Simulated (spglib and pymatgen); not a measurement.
Simulated powder pattern, Co Kα, λ = 1.79026 Å (kinematic, ideal powder, no thermal factors, no anomalous dispersion; the 14 strongest lines at most, above 1 %, up to 2θ = 90°):

| 2θ (°) | I/Imax (%) |
|---|---|
| 21.49 | 12 |
| 24.92 | 28 |
| 29.81 | 50 |
| 35.41 | 100 |
| 35.64 | 66 |
| 46.95 | 17 |
| 51.12 | 26 |
| 56.39 | 11 |
| 57.84 | 12 |
| 60.15 | 14 |
| 63.57 | 18 |
| 63.72 | 25 |
| 74.92 | 12 |
| 85.83 | 11 |

**Question.** To which candidate does the pattern belong?
A) RbMgCl3, P6₃/mmc (No. 194), a = b = 7.0954 Å, c = 11.8695 Å, α = β = 90.00°, γ = 120.00°
B) Rb2ZnH4, Pnma (No. 62), a = 8.1341 Å, b = 6.0091 Å, c = 10.5742 Å, α = β = γ = 90.00°
C) RbMgH3, P6₃/mmc (No. 194), a = b = 5.8867 Å, c = 14.2839 Å, α = β = 90.00°, γ = 120.00°
D) RbMgCl3, P6₃/mmc (No. 194), a = b = 7.0952 Å, c = 17.6088 Å, α = β = 90.00°, γ = 120.00°

**Answer.** C, RbMgH3, P6₃/mmc (No. 194), a = b = 5.8867 Å, c = 14.2839 Å, α = β = 90.00°, γ = 120.00°

Other candidates: Rb2ZnH4, DFT-relaxed, Materials Project mp-697575; RbMgCl3, DFT-relaxed, Materials Project mp-662499; RbMgCl3, DFT-relaxed, Materials Project mp-27208.

Structure: Materials Project mp-23738, relaxed with DFT. Analysis: spglib and pymatgen, 0.01 Å.
